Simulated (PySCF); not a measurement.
Gas-phase reaction: AlCl₂F + HF ⇌ AlHCl₂ + 2 F

Method: PySCF energies plus ideal-gas RRHO corrections (1 bar). † marks an energy on the PBE0/def2-TZVP geometry and frequencies. MP2 and CCSD(T) freeze the core. Open shells (unrestricted): F (multiplicity 2, electronic degeneracy 6); the rest are closed-shell singlets. Spin-orbit splitting is ignored; it lowers the true energy and changes the entropy of F. B3LYP is the form with VWN-RPA correlation. AlHCl₂: computed as isolated molecules; such fragments, hydroxides, amides, oligomers or adducts are transient or little studied in the gas. MP2 isn't extrapolated to the basis-set limit; its ΔH°(298 K) is 840.2 kJ in def2-SVP and 901.9 kJ in def2-TZVPP. CCSD(T) isn't extrapolated to the basis-set limit; its ΔH°(298 K) is 784.4 kJ in def2-SVP and 840.0 kJ in def2-TZVPP. The harmonic model lacks anharmonicity and excited electronic states, which grow with temperature; levels with a mode under 35 cm⁻¹ are left out.

ΔH° and ΔS° at 298 K: B3LYP/def2-TZVP† 831 kJ, 125 J/K; CCSD(T)/def2-TZVPP† 840 kJ, 125 J/K; M06-2X/def2-TZVP† 852 kJ, 125 J/K; MP2/def2-SVP† 840 kJ, 125 J/K.

Task: With the heat capacities included, give log10 K (1 bar) at 600, 1200, 1400, 1600, 2000 K from B3LYP/def2-TZVP†, CCSD(T)/def2-TZVPP†, M06-2X/def2-TZVP†, MP2/def2-SVP†.

Result: 
```
T (K)  B3LYP/def2-TZVP†  CCSD(T)/def2-TZVPP†  M06-2X/def2-TZVP†  MP2/def2-SVP†
-----  ----------------  -------------------  -----------------  -------------
600               -65.8                -66.5              -67.6          -66.6
1200              -29.5                -29.8              -30.4          -29.8
1400              -24.2                -24.6              -25.0          -24.6
1600              -20.3                -20.6              -21.0          -20.6
2000              -14.8                -15.0              -15.4          -15.1
```
